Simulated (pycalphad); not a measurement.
All values are pycalphad results on the COST 507 light-alloy database (1999) (1 atm), not direct measurements. The data set is of 1999 and partly superseded. Amounts are mole fractions of atoms.

Question: Give the equilibrium state of Al-12.66Zr (wt.%) at 1550 K.

Answer: 
```
T = 1550.00 K, P = 101325 Pa, N = 1 mol of atoms
G = -92107 J/mol, H = 43335 J/mol, S = 87.38 J/(mol K)  (SER reference)
chemical potentials (J/mol): Al -87736, Zr -194086
phase             fraction      x(Al)      x(Zr)
LIQUID              0.9708     0.9652     0.0348
AL3ZR               0.0292     0.7500     0.2500
```

Question: Give the equilibrium state of Al-12.66Zr (wt.%) at 875 K.

Answer: 
```
T = 875.00 K, P = 101325 Pa, N = 1 mol of atoms
G = -40458 J/mol, H = 9556 J/mol, S = 57.16 J/(mol K)  (SER reference)
chemical potentials (J/mol): Al -34408, Zr -181598
phase             fraction      x(Al)      x(Zr)
FCC_A1              0.8373     0.9995     0.0005
AL3ZR               0.1627     0.7500     0.2500
```

Database names, with the compositions (at.%) that they take in these runs: AL3ZR: Al 75 Zr 25. FCC_A1 is fcc.
